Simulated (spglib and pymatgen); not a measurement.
# TbSe: a form to analyse

A powder of TbSe is cubic.

Simulated powder pattern, Co Kα, λ = 1.79026 Å (kinematic, ideal powder, no thermal factors, no anomalous dispersion; the 18 strongest lines at most, above 1 %, up to 2θ = 90°):

```csv
2θ (°),I/Imax (%)
31.19,21
36.17,100
52.08,73
61.96,10
65.05,25
76.75,12
85.15,4.4
87.91,36
```

### Question
Assign Miller indices and find the cell.

### Answer
With 1/d² = (h² + k² + l²)/a², the values of sin²θ stand in the ratios 3 : 4 : 8 : 11 : 12 : 16 : 19 : 20. Centring F, a = 5.7673 Å, b = 5.7673 Å, c = 5.7673 Å, α = 90.00°, β = 90.00°, γ = 90.00°. Lines: 31.19° (111), 36.17° (200), 52.08° (220), 61.96° (311), 65.05° (222), 76.75° (400), 85.15° (331), 87.91° (420). The structure behind the pattern has space group Fm-3m (No. 225); the lines alone need not fix it.

Coordinates from mp-1561 of the Materials Project (computed, not measured). Analysis: spglib and pymatgen, 0.01 Å.
